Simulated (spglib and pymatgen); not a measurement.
# ZrBRh$_{3}$ in Pm-3m

Space group Pm-3m (No. 221); a = 4.1133 Å, b = 4.1133 Å, c = 4.1133 Å, α = 90.00°, β = 90.00°, γ = 90.00°

```tsv
atom	site	symmetry	x	y	z
Zr	1a	m-3m	0.0000	0.0000	0.0000
B	1b	m-3m	0.5000	0.5000	0.5000
Rh	3c	4/mm.m	0.0000	0.5000	0.5000
```

Task: List all atoms of the conventional cell.

Result: 5 atoms, in fractional coordinates:

| atom | x | y | z |
|---|---|---|---|
| Zr | 0.0000 | 0.0000 | 0.0000 |
| B | 0.5000 | 0.5000 | 0.5000 |
| Rh | 0.0000 | 0.5000 | 0.5000 |
| Rh | 0.5000 | 0.0000 | 0.5000 |
| Rh | 0.5000 | 0.5000 | 0.0000 |

Structure: Materials Project mp-1068661, relaxed with DFT. Analysis: spglib and pymatgen, 0.01 Å.
